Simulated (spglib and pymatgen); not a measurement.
Space group Cmcm (No. 63); a = 4.1114 Å, b = 10.4969 Å, c = 13.5857 Å, α = 90.00°, β = 90.00°, γ = 90.00°

```tsv
atom	site	symmetry	x	y	z
Tm	4c	m2m	0.0000	0.6415	0.2500
Tm	8f	m..	0.0000	0.0796	0.6122
Fe	8f	m..	0.0000	0.2150	0.0830
Ge	4c	m2m	0.0000	0.3334	0.2500
Ge	8f	m..	0.0000	0.6223	0.0408
```

Task: Expand the sites to the full conventional cell.

Result: 32 atoms, in fractional coordinates:

| atom | x | y | z |
|---|---|---|---|
| Tm | 0.0000 | 0.3585 | 0.7500 |
| Tm | 0.0000 | 0.6415 | 0.2500 |
| Tm | 0.5000 | 0.1415 | 0.2500 |
| Tm | 0.5000 | 0.8585 | 0.7500 |
| Tm | 0.0000 | 0.0796 | 0.6122 |
| Tm | 0.0000 | 0.0796 | 0.8878 |
| Tm | 0.0000 | 0.9204 | 0.1122 |
| Tm | 0.0000 | 0.9204 | 0.3878 |
| Tm | 0.5000 | 0.4204 | 0.1122 |
| Tm | 0.5000 | 0.4204 | 0.3878 |
| Tm | 0.5000 | 0.5796 | 0.6122 |
| Tm | 0.5000 | 0.5796 | 0.8878 |
| Fe | 0.0000 | 0.2150 | 0.0830 |
| Fe | 0.0000 | 0.2150 | 0.4170 |
| Fe | 0.0000 | 0.7850 | 0.5830 |
| Fe | 0.0000 | 0.7850 | 0.9170 |
| Fe | 0.5000 | 0.2850 | 0.5830 |
| Fe | 0.5000 | 0.2850 | 0.9170 |
| Fe | 0.5000 | 0.7150 | 0.0830 |
| Fe | 0.5000 | 0.7150 | 0.4170 |
| Ge | 0.0000 | 0.3333 | 0.2500 |
| Ge | 0.0000 | 0.6667 | 0.7500 |
| Ge | 0.5000 | 0.1667 | 0.7500 |
| Ge | 0.5000 | 0.8333 | 0.2500 |
| Ge | 0.0000 | 0.3777 | 0.5408 |
| Ge | 0.0000 | 0.3777 | 0.9592 |
| Ge | 0.0000 | 0.6223 | 0.0408 |
| Ge | 0.0000 | 0.6223 | 0.4592 |
| Ge | 0.5000 | 0.1223 | 0.0408 |
| Ge | 0.5000 | 0.1223 | 0.4592 |
| Ge | 0.5000 | 0.8777 | 0.5408 |
| Ge | 0.5000 | 0.8777 | 0.9592 |

Structure: Materials Project mp-1208100, relaxed with DFT. By spglib and pymatgen, symprec 0.01 Å.
